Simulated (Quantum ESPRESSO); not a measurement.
A self-consistent single point of CaZn2P2 (P-3m1, 5 atoms in the cell) with Quantum ESPRESSO.

Computed with LDA (PZ), PSlibrary PAW (LDA) pseudopotentials (plane waves; Quantum ESPRESSO).

The change in words: lattice scaled by 0.98. Reference geometry:
```
Ca(ZnP)2
1.0
    4.01543     0.00000     0.00000
   -2.00772     3.47746     0.00000
    0.00000     0.00000     6.81288
Ca Zn P
1 2 2
Direct
  0.00000   0.00000   0.00000
  0.33333   0.66667   0.63328
  0.66667   0.33333   0.36672
  0.66667   0.33333   0.73625
  0.33333   0.66667   0.26375
```

Reference input (self-consistent single point, DFT, LDA (PZ), plane waves, PSlibrary PAW (LDA) pseudopotentials): ecutwfc = 50 Ry; ecutrho = 300 Ry; occupations = smearing; smearing = fermi-dirac; degauss = 0.0036749 Ry; K_POINTS = automatic 8 8 4 0 0 0; conv_thr = 1e-10 Ry. This run's input differs from it in these lines:

```diff
@@ -11,4 +11,4 @@
  ibrav = 4,
- A = 4.0154297765,
- C = 6.8128800000,
+ A = 3.9351211426,
+ C = 6.6766220000,
  nat = 5,
@@ -30,6 +30,6 @@
 Ca    0.0000000000    0.0000000000    0.0000000000
-Zn    0.0000000000    0.5773502692    1.0744704519
-Zn    0.5000000000    0.2886751346    0.6222047185
-P     0.5000000000    0.2886751346    1.2491770942
-P     0.0000000000    0.5773502692    0.4474980762
+Zn    0.0000000000    0.5773502692    1.0744703980
+Zn    0.5000000000    0.2886751346    0.6222046872
+P     0.5000000000    0.2886751346    1.2491770315
+P     0.0000000000    0.5773502692    0.4474980537
 K_POINTS automatic
```

Output, abridged:

```
     Self-consistent Calculation

     iteration #  1     ecut=    50.00 Ry     beta= 0.70

---- Real-time Memory Report at c_bands before calling an iterative solver
           221 MiB given to the printing process from OS
           100 MiB allocation reported by mallinfo(arena+hblkhd)
------------------

     Threshold (ethr) on eigenvalues was too large:
     Diagonalizing with lowered threshold

---- Real-time Memory Report at c_bands before calling an iterative solver
           283 MiB given to the printing process from OS
           113 MiB allocation reported by mallinfo(arena+hblkhd)
------------------

   [... lines left out ...]

---- Real-time Memory Report at c_bands before calling an iterative solver
           293 MiB given to the printing process from OS
           125 MiB allocation reported by mallinfo(arena+hblkhd)
------------------

     total energy              =    -713.74702458 Ry
     estimated scf accuracy    <          1.1E-10 Ry

     iteration # 14     ecut=    50.00 Ry     beta= 0.70

---- Real-time Memory Report at c_bands before calling an iterative solver
           294 MiB given to the printing process from OS
           125 MiB allocation reported by mallinfo(arena+hblkhd)
------------------
     End of self-consistent calculation

     the Fermi energy is     9.4396 ev

!    total energy              =    -713.74702458 Ry
     estimated scf accuracy    <          9.5E-11 Ry
     smearing contrib. (-TS)   =      -0.00000272 Ry
     internal energy E=F+TS    =    -713.74702186 Ry

      -> PAW hartree energy AE =     310.33167006 Ry
      -> PAW hartree energy PS =    -308.69776842 Ry
      -> PAW xc energy AE      =    -430.55559799 Ry
      -> PAW xc energy PS      =     111.08547912 Ry
      -> total E_H with PAW    =     133.70814191 Ry
      -> total E_XC with PAW   =    -433.22403966 Ry

     convergence has been achieved in  14 iterations

     Forces acting on atoms (cartesian axes, Ry/au):

     atom    1 type  1   force =     0.00000000   -0.00000000    0.00000000
   [... lines left out ...]

     Total force =     0.009297     Total SCF correction =     0.000045

          total   stress  (Ry/bohr**3)                   (kbar)     P=       -7.58
  -0.00004348   0.00000000   0.00000000           -6.40        0.00        0.00
   0.00000000  -0.00004348  -0.00000000            0.00       -6.40       -0.00
   0.00000000  -0.00000000  -0.00006764            0.00       -0.00       -9.95

   JOB DONE.
```

The run converged in 14 iterations. Against the reference run the free energy falls by 16.6 meV/atom, the pressure goes from -5.30 to -0.76 GPa, the largest force goes from 0.046 to 0.166 eV/Å and the gap on the mesh goes from 0.695 to 0.611 eV.

The starting cell comes from a database of computed structures (which also holds hypothetical and non-ambient phases and stackings), without a prior relaxation at this level. For this run, on top of that: lattice scaled by 0.98.

Cost on one core of a shared machine: roughly 2 min.
